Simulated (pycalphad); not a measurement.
Source of the numbers: pycalphad with the COST 507 light-alloy database (1999); pressure 1 atm. These are 1990s assessments: newer ones move some temperatures and phases. Amounts are mole fractions of atoms.

Task: Give the equilibrium state of Mg-1.27Cu-9.48Zn (at.%) at 357 °C.

Result: 
```
T = 630.00 K, P = 101325 Pa, N = 1 mol of atoms
G = -27017 J/mol, H = 7019 J/mol, S = 54.03 J/(mol K)  (SER reference)
chemical potentials (J/mol): Mg -24348, Cu -70712, Zn -46294
phase             fraction      x(Mg)      x(Cu)      x(Zn)
HCP_A3              0.8537     0.9745   3.24e-06     0.0255
MGZN                0.0794     0.4800     0.0579     0.4621
LAVES_C36           0.0670     0.3356     0.1209     0.5435
```

Task: Give the equilibrium state of Mg-1.27Cu-9.48Zn (at.%) at 377 °C.

Result: hcp, fraction 0.812, with <0.01 Cu, 2.6 Zn at.%; liquid, fraction 0.098, with 0.81 Cu, 26.0 Zn at.%; LAVES_C36, fraction 0.091, with 13.2 Cu, 53.3 Zn at.%.

Database names, with the compositions (at.%) that they take in these runs: LAVES_C36: Zn 51-54 Mg 33 Cu 12-16; MGZN: Mg 48 Zn 46 Cu 6. HCP_A3 is hcp.
